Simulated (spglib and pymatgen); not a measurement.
Film: IrO3, Cmcm (No. 63), a = 7.0658 Å, b = 7.2239 Å, c = 7.2870 Å, α = β = γ = 90.00°.

Substrate: Pt, Fm-3m (No. 225), a = b = c = 3.9432 Å, α = β = γ = 90.00°; face (001).

Question: How well do low-index faces of IrO3 match Pt (001)? Give a small common cell within about 3 % in length and 1 % in angle.

Answer: This is not unique; one that fits is lattice matching after Zur and McGill, cells up to 250 Å², about 3 % in length and 1 % in angle, strain as put on the film; geometry alone, chemistry at the interface ignored.

```json
[
 {"film face": "(100)", "film meshes": "2", "substrate meshes": "13", "area (Å²)": "101.1", "side 1 (Å)": "10.05", "side 2 (Å)": "10.05", "angle (°)": "90.0", "strain 1 (%)": "-2.0", "strain 2 (%)": "-2.0"},
 {"film face": "(010)", "film meshes": "4", "substrate meshes": "26", "area (Å²)": "202.1", "side 1 (Å)": "14.22", "side 2 (Å)": "14.22", "angle (°)": "90.0", "strain 1 (%)": "+0.6", "strain 2 (%)": "-2.4"},
 {"film face": "(001)", "film meshes": "5", "substrate meshes": "16", "area (Å²)": "124.4", "side 1 (Å)": "11.15", "side 2 (Å)": "11.15", "angle (°)": "90.0", "strain 1 (%)": "-0.4", "strain 2 (%)": "-2.1"},
 {"film face": "(110)", "film meshes": "4", "substrate meshes": "19", "area (Å²)": "147.7", "side 1 (Å)": "8.82", "side 2 (Å)": "16.96", "angle (°)": "81.0", "strain 1 (%)": "-0.6", "strain 2 (%)": "+0.8"}
]
```

Pt: Coordinates from mp-126 of the Materials Project (computed, not measured).

Coordinates from mp-1097041 of the Materials Project (computed, not measured). Worked out with spglib and pymatgen to 0.01 Å.
